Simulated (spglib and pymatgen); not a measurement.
```cif
data_Ca3Si24Sr9
_chemical_formula_sum 'Sr9 Ca3 Si24'
_space_group_name_H-M_alt 'R32 :H'
_space_group_IT_number 155
_space_group_name_Hall 'R 3 2"'
_cell_length_a 9.18418
_cell_length_b 9.18418
_cell_length_c 11.35031
_cell_angle_alpha 90.000
_cell_angle_beta 90.000
_cell_angle_gamma 120.000
loop_
_atom_site_label
_atom_site_type_symbol
_atom_site_symmetry_multiplicity
_atom_site_Wyckoff_symbol
_atom_site_fract_x
_atom_site_fract_y
_atom_site_fract_z
_atom_site_occupancy
Sr1 Sr 9 d 0.00000 0.25113 0.00000 1
Ca1 Ca 3 b 0.00000 0.00000 0.50000 1
Si1 Si 6 c 0.00000 0.00000 0.20487 1
Si2 Si 18 f 0.21924 0.28530 0.23395 1
```

Task: List the strongest reflections for neutron radiation (λ = 1.5401 Å).

Result: Simulated powder pattern, neutron, λ = 1.5401 Å (kinematic, ideal powder, no thermal factors, coherent scattering alone; the 30 strongest lines at most, above 1 %, up to 2θ = 90°):

```csv
2θ (°),d (Å),I/Imax (%),hkl
30.58,2.920,99,(1 1 -2 3)
30.73,2.906,100,(2 1 -3 1)
33.49,2.673,39,(1 0 -1 4)
33.70,2.657,90,(1 2 -3 2)
33.77,2.651,40,(3 0 -3 0)
41.31,2.183,14,(0 1 -1 5)
41.66,2.165,23,(1 3 -4 1)
45.98,1.971,16,(2 0 -2 5)
46.20,1.963,29,(2 2 -4 3)
46.30,1.959,23,(4 0 -4 1)
52.24,1.749,45,(1 1 -2 6)
52.48,1.742,44,(1 3 -4 4)
52.63,1.737,49,(2 3 -5 2)
52.68,1.736,37,(4 1 -5 0)
56.44,1.628,41,(4 0 -4 4)
58.25,1.582,30,(3 1 -4 5)
58.43,1.578,25,(4 1 -5 3)+(1 4 -5 3)
61.97,1.496,17,(0 4 -4 5)
62.23,1.490,25,(2 4 -6 1)
65.31,1.427,21,(2 1 -3 7)
65.56,1.422,21,(2 3 -5 5)
65.73,1.419,18,(3 3 -6 3)
65.82,1.417,20,(5 1 -6 1)
74.04,1.279,19,(1 4 -5 6)+(4 1 -5 6)
74.24,1.276,14,(5 1 -6 4)
75.98,1.251,23,(0 6 -6 3)+(6 0 -6 3)
78.89,1.212,53,(3 2 -5 7)
79.28,1.207,60,(5 2 -7 3)+(2 5 -7 3)
83.63,1.155,16,(0 4 -4 8)
84.25,1.148,15,(4 4 -8 0)
```

Structure: Materials Project mp-1218331, relaxed with DFT. By spglib and pymatgen, symprec 0.01 Å.
